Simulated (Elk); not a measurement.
Elk run on KCl (I4mm, 2 atoms in the cell): self-consistent single point.

Method: PBE, all-electron FP-LAPW, Elk's shipped species files, APW+lo basis with extra local orbitals (Elk).

The change in words: lattice scaled by 0.98; nxoapwlo: 1 → default; lorbcnd: default → true. Reference geometry:
```xyz
2
Lattice="0.0000 3.1356 3.1356 3.1356 0.0000 3.1356 3.1356 3.1356 0.0000" Properties=species:S:1:pos:R:3 pbc="T T T"
K      0.0000     0.0000     0.0500
Cl     3.1356     3.1356     3.1356
```

Reference input (self-consistent single point, DFT, PBE, all-electron FP-LAPW, Elk's shipped species files, LAPW+lo basis): xctype = 20; rgkmax = 8; stype = 3; swidth = 0.000734986 Ha; ngridk = 3 3 3; gmaxvr = 16 1/bohr; nxoapwlo = 1. This run's input differs from it in these lines:

```diff
@@ -12,4 +12,4 @@
 
-nxoapwlo
-  1
+lorbcnd
+  .true.
 
@@ -22,5 +22,5 @@
 avec
-    0.0000000000    5.9253590960    5.9253590960
-    5.9253590960    0.0000000000    5.9253590960
-    5.9253590960    5.9253590960    0.0000000000
+    0.0000000000    5.8068524810    5.8068524810
+    5.8068524810    0.0000000000    5.8068524810
+    5.8068524810    5.8068524810    0.0000000000
```

Output (repeated stretches shortened):

```
│ Self-consistent loop started │
│ Loop number : 1 │
 total energy                :     -1068.70497542
│ Loop number : 2 │
 total energy                :     -1068.64893663
RMS change in Kohn-Sham potential (target) :   0.4129799964     (  0.1000000000E-05)
Absolute change in total energy (target)   :   0.5603879653E-01 (  0.1000000000E-03)
│ Loop number : 3 │
 total energy                :     -1067.66601805
RMS change in Kohn-Sham potential (target) :   0.3300543070     (  0.1000000000E-05)
Absolute change in total energy (target)   :   0.9969282757     (  0.1000000000E-03)
│ Loop number : 4 │
   [... lines left out ...]
Absolute change in total energy (target)   :   0.6287929041E-03 (  0.1000000000E-03)
│ Loop number : 13 │
 total energy                :     -1063.85691258
RMS change in Kohn-Sham potential (target) :   0.1755562539E-06 (  0.1000000000E-05)
Absolute change in total energy (target)   :   0.1944375992E-03 (  0.1000000000E-03)
│ Loop number : 14 │
 total energy                :     -1063.85690983
RMS change in Kohn-Sham potential (target) :   0.4042035941E-07 (  0.1000000000E-05)
Absolute change in total energy (target)   :   0.5135839865E-04 (  0.1000000000E-03)
Convergence targets achieved

│ Loop number : 15 │

Energies :
 Fermi                       :     0.800984891219E-02
 total energy                :     -1063.85691005

Density of states at Fermi energy :   0.1360445053E-06
 (states/Hartree/unit cell)

Estimated indirect band gap :   0.1993817155
 from k-point      1 to k-point      1
Estimated direct band gap   :   0.1993817155
 at k-point      1

Charges :
 core                        :    20.00000000
 valence                     :    16.00000000
 interstitial                :    2.686861064
 muffin-tins (core leakage)
  species :    1 (K)
   atom    1                 :    17.61680610     (  0.1141519750E-06)
  species :    2 (Cl)
   atom    1                 :    15.69633283     (  0.1542466694E-04)
 total in muffin-tins        :    33.31313894
 total calculated charge     :    36.00418696
 total charge                :    36.00000000
 error                       :   0.4186956242E-02

│ Self-consistent loop stopped │
```

The run converged in 15 iterations. The count includes the last loop, which Elk runs after its targets are met. Against the reference run the free energy goes up by 17.6 meV/atom and the gap on the mesh goes from 5.193 to 5.425 eV.

The starting cell has typed, rounded lattice constants, without a prior relaxation at this level. Its lattice was rescaled by up to half a per cent. One atom was moved a little off its site on purpose. For this run, on top of that: lattice scaled by 0.98. Values depend on the basis (sphere radii, cutoffs, local orbitals), which need not be converged.
